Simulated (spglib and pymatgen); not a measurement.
```cif
data_Ag4Yb6
_chemical_formula_sum 'Yb6 Ag4'
_space_group_name_H-M_alt 'P4/mbm'
_space_group_IT_number 127
_space_group_name_Hall '-P 4 2ab'
_cell_length_a 8.20910
_cell_length_b 8.20910
_cell_length_c 4.15793
_cell_angle_alpha 90.000
_cell_angle_beta 90.000
_cell_angle_gamma 90.000
loop_
_atom_site_label
_atom_site_type_symbol
_atom_site_symmetry_multiplicity
_atom_site_Wyckoff_symbol
_atom_site_fract_x
_atom_site_fract_y
_atom_site_fract_z
_atom_site_occupancy
Yb1 Yb 4 h 0.16208 0.33792 0.50000 1
Yb2 Yb 2 a 0.00000 0.00000 0.00000 1
Ag1 Ag 4 g 0.37073 0.12927 0.00000 1
```

Problem. Compute the powder pattern for neutron radiation (λ = 1.5401 Å).

Solution. Simulated powder pattern, neutron, λ = 1.5401 Å (kinematic, ideal powder, no thermal factors, coherent scattering alone; the 30 strongest lines at most, above 1 %, up to 2θ = 90°):

| 2θ (°) | d (Å) | I/Imax (%) | hkl |
|---|---|---|---|
| 24.22 | 3.671 | 12 | (210) |
| 26.34 | 3.380 | 18 | (111) |
| 30.57 | 2.921 | 39 | (201) |
| 30.77 | 2.902 | 11 | (220) |
| 32.50 | 2.752 | 100 | (211) |
| 34.51 | 2.596 | 59 | (310) |
| 43.48 | 2.079 | 24 | (002) |
| 45.51 | 1.991 | 9.3 | (410) |
| 49.61 | 1.836 | 12 | (420) |
| 50.79 | 1.796 | 19 | (411) |
| 52.08 | 1.754 | 26 | (331) |
| 54.21 | 1.690 | 8.2 | (222) |
| 56.66 | 1.623 | 50 | (312) |
| 61.72 | 1.501 | 22 | (511) |
| 64.10 | 1.451 | 11 | (440) |
| 64.76 | 1.438 | 11 | (412) |
| 65.10 | 1.431 | 37 | (521) |
| 68.06 | 1.376 | 15 | (422) |
| 68.50 | 1.368 | 14 | (600) |
| 71.81 | 1.313 | 9.4 | (203) |
| 72.87 | 1.297 | 26 | (213) |
| 76.85 | 1.239 | 18 | (621) |
| 77.89 | 1.225 | 12 | (541) |
| 80.65 | 1.190 | 17 | (442) |
| 84.72 | 1.143 | 22 | (602) |
| 85.21 | 1.138 | 9.5 | (413) |
| 86.14 | 1.128 | 7.9 | (720) |
| 86.22 | 1.127 | 13 | (333) |
| 89.07 | 1.098 | 18 | (641) |
| 89.77 | 1.091 | 8.7 | (542) |

The structure is the DFT-relaxed one (GGA, GGA+U or r2SCAN) of Materials Project entry mp-571608. (spglib and pymatgen; tolerance 0.01 Å.)
